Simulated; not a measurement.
# Is the response still linear at 0.3 V/Å? Al2Te2 monolayer

The dipole of a slab grows in proportion to a weak field along its normal. Does the weak-field slope carry to a strong field?

Set-up. Plane waves with PAW datasets (the program's set soft_2), PBEsol-D3(BJ); atoms held at their relaxed places, 18 Å of vacuum, dipole correction, cell area 13.93 Å², 12×12 k-points, smearing 0.05 eV. Without field the slab has a gap of 1.81 eV.

| run | field (V/Å) | dipole (e·Å) |
| --- | --- | --- |
| run 1 | −0.05 | −0.02850 |
| run 2 | 0.00 | 0.00000 |
| run 3 | 0.05 | 0.02850 |
| run 4 | 0.10 | 0.05701 |
| run 5 | 0.30 | ? |

Q: Estimate the withheld value from the rows shown.

A least-squares line through the 4 rows shown has slope 0.570060 and intercept 0.000001; no row lies more than 0.00001 e·Å off it. A perfect conductor with that slope would be 180.95 × 0.57006 / 13.93 = 7.41 Å thick. At 0.30 it gives 0.570060 × 0.30 + 0.000001 = 0.17102 e·Å, beyond the rows fitted. Rounding and scatter of the rows alone allow about ±0.00002 e·Å there.

The run itself gives 0.17112 e·Å: a miss of +0.00010 e·Å. That is under 1 % of the induced dipole, so the response is still linear.

**Limits.** Ions are held, so this is the electronic response. Of the series that stay linear within 1 %, this collection keeps about one in seven, and it keeps all that bend. Spin-orbit coupling is left out, which changes the bands of elements this heavy.

Wall times in the study that this comes from, which may hold more runs than are used here (AlTe, 4 atoms, k-mesh 12×12×1, cutoff 420 eV), all on 2 threads of Arm Neoverse V1, shared host:

| run | level | runs | wall time |
| --- | --- | --- | --- |
| cell relaxation | PBEsol-D3(BJ) | 1 | 74 s |
| SCF, bands and DOS | PBEsol-D3(BJ) | 2 | 31 to 37 s each |
| SCF and bands | PBEsol-D3(BJ) | 4 | 17 s each |
| SCF and bands | PBE, spin-orbit | 2 | 95 to 98 s each |
